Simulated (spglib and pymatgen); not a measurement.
Film: Sr(As2Rh3)2, P-6m2 (No. 187), a = b = 7.2517 Å, c = 3.8357 Å, α = β = 90.00°, γ = 120.00°.

Substrate: SrTiO3, Pm-3m (No. 221), a = b = c = 3.9127 Å, α = β = γ = 90.00°; face (111).

Problem. Find a small coincidence cell for low-index faces of Sr(As2Rh3)2 on SrTiO3 (111), and its misfit.

Solution. This is not unique; one that fits is lattice matching after Zur and McGill, cells up to 250 Å², about 3 % in length and 1 % in angle, strain as put on the film; geometry alone, chemistry at the interface ignored.

```csv
film face,film meshes,substrate meshes,area (Å²),side 1 (Å),side 2 (Å),angle (°),strain 1 (%),strain 2 (%)
(001),4,7,185.6,14.64,14.64,60.0,+0.9,+0.9
(100),none,–,–,–,–,–,–,–
(110),none,–,–,–,–,–,–,–
(101),none,–,–,–,–,–,–,–
```

SrTiO3: The structure is the DFT-relaxed one (GGA, GGA+U or r2SCAN) of Materials Project entry mp-5229.

Structure: Materials Project mp-16045, relaxed with DFT. Worked out with spglib and pymatgen to 0.01 Å.
